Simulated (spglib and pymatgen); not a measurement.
An unreduced description of a crystal follows.

```xyz
36
Lattice="-7.6176 -0.4037 1.0713 0.5933 -4.0547 2.6909 -6.7749 5.0033 9.1008" Properties=species:S:1:pos:R:3 pbc="T T T"
B     -7.2710    -2.4608     5.0711
B    -12.0418    -0.0324     9.8161
B     -3.3900    -0.7340     5.6239
B     -8.1608     1.6944    10.3689
Ca    -8.9289     0.6841     5.2019
Ca    -7.0962     2.6043     7.5472
Ca    -5.2780     0.0194     3.2175
Ca   -10.7472     3.2689     9.5316
H     -8.0970     4.7006     9.3019
H     -7.9281    -1.4123     3.4472
H     -4.3516     1.4584     7.0182
H     -4.0560     2.2336     4.6596
O     -5.2939    -0.7119     8.2013
O     -0.9402    -2.6783     4.3924
O     -2.9917    -0.9790     4.2149
O     -7.4727    -1.1926     4.2866
O     -7.9591     0.4262    11.1534
O     -8.9036     1.3889     9.1203
O    -10.1379    -0.0545     7.2387
O     -8.2971    -1.2839     8.8309
O    -10.6396    -0.5111     9.8305
O     -4.7923    -0.2552     5.6095
O     -3.2355    -2.0046     6.4151
O     -3.3740    -3.7041     4.0645
O     -6.4770    -3.4557     4.2937
O     -6.8740     2.3156     9.9763
O     -6.5282    -2.1553     6.3197
O     -5.2829    -2.0656     2.2747
O     -7.1347     0.5175     6.6091
O    -12.4401     0.2126    11.2251
O     -2.1799    -2.3140     2.0455
O    -12.1963     1.2382     9.0249
Si    -2.4442    -2.4658     3.6817
Si   -12.9876     1.6994    11.7583
Si    -6.0123    -0.6122     6.7034
Si    -9.4195    -0.1542     8.7366
```

### Question
Determine the space group and list the independent atoms.

### Answer
Monoclinic, point group 2/m, Pearson symbol mP36; the primitive cell holds 36 atoms. Sites, in one of the equivalent choices of origin:

Space group P2₁/c (No. 14); a = 4.9024 Å, b = 7.7031 Å, c = 9.7169 Å, α = γ = 90.00°, β = 90.22°

```tsv
atom	site	symmetry	x	y	z
Ca	4e	1	0.0093	0.3970	0.1629
Si	4e	1	0.5325	0.2355	0.4157
B	4e	1	0.4325	0.0908	0.1596
H	4e	1	0.8068	0.0429	0.0764
O	4e	1	0.7393	0.0877	0.1643
O	4e	1	0.2383	0.6008	0.0372
O	4e	1	0.3312	0.2000	0.0434
O	4e	1	0.3154	0.9143	0.1457
O	4e	1	0.3269	0.1657	0.2897
```

The structure is the DFT-relaxed one (GGA, GGA+U or r2SCAN) of Materials Project entry mp-554371. Worked out with spglib and pymatgen to 0.01 Å.
